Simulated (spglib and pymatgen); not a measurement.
Space group Pnma (No. 62); a = 6.0992 Å, b = 8.5425 Å, c = 5.8706 Å, α = β = γ = 90.00°

```csv
atom,site,symmetry,x,y,z
La,4c,.m.,0.0617,0.2500,0.9792
Yb,4b,-1,0.0000,0.0000,0.5000
O,4c,.m.,0.4274,0.2500,0.1407
O,8d,1,0.1903,0.5759,0.1894
```

Describe the stacking of atomic layers parallel to (110) and the surface mesh of an ideal cut.

Surface mesh 5.871 Å × 10.496 Å, angle 90.0°, area 61.62 Å². The stacking repeats (up to a lateral shift) every 4.964 Å. Layers (atoms within 0.1 Å grouped), per mesh:

```json
[
 {"layer": "1", "height (Å)": "0.00", "atoms": "Yb2", "formal charge": "+6", "gap to next (Å)": "0.57"},
 {"layer": "2", "height (Å)": "0.57", "atoms": "O", "formal charge": "-2", "gap to next (Å)": "0.34"},
 {"layer": "3", "height (Å)": "0.91", "atoms": "O La", "formal charge": "+1", "gap to next (Å)": "0.25"},
 {"layer": "4", "height (Å)": "1.16", "atoms": "O", "formal charge": "-2", "gap to next (Å)": "0.16"},
 {"layer": "5", "height (Å)": "1.32", "atoms": "O", "formal charge": "-2", "gap to next (Å)": "0.25"},
 {"layer": "6", "height (Å)": "1.57", "atoms": "La O", "formal charge": "+1", "gap to next (Å)": "0.34"},
 {"layer": "7", "height (Å)": "1.91", "atoms": "O", "formal charge": "-2", "gap to next (Å)": "0.57"},
 {"layer": "8", "height (Å)": "2.48", "atoms": "Yb2", "formal charge": "+6", "gap to next (Å)": "0.57"},
 {"layer": "9", "height (Å)": "3.05", "atoms": "O", "formal charge": "-2", "gap to next (Å)": "0.34"},
 {"layer": "10", "height (Å)": "3.39", "atoms": "O La", "formal charge": "+1", "gap to next (Å)": "0.25"},
 {"layer": "11", "height (Å)": "3.64", "atoms": "O", "formal charge": "-2", "gap to next (Å)": "0.16"},
 {"layer": "12", "height (Å)": "3.80", "atoms": "O", "formal charge": "-2", "gap to next (Å)": "0.25"},
 {"layer": "13", "height (Å)": "4.06", "atoms": "La O", "formal charge": "+1", "gap to next (Å)": "0.34"},
 {"layer": "14", "height (Å)": "4.40", "atoms": "O", "formal charge": "-2", "gap to next (Å)": "0.57"}
]
```

With formal charges La +3, Yb +3, O -2: the layers are charged, but a repeat unit that starts at layer 5 has no dipole, Tasker type II (non-polar for that cut).

Structure: Materials Project mp-1189511, relaxed with DFT. Worked out with spglib and pymatgen to 0.01 Å.
